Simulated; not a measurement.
The molecule SiF, multiplicity 2 (the spin of the measured ground state).

D_e counts from the fitted minimum to each atom's lowest state at the same level, without counterpoise.

Cores are frozen in the correlated methods.

Codes used: unnamed code (Gaussian orbitals).

**Question.** Predict the bond energy D_e from PBE/def2-TZVPP.

**Answer.** 145.2 kcal/mol

**Question.** Estimate the bond energy D_e that B97M-V/def2-TZVPP returns for this input.

**Answer.** 141.1 kcal/mol

**Question.** Give the bond energy D_e at the level CCSD/def2-QZVPP.

**Answer.** 136.3 kcal/mol

The program is a first-principles code.
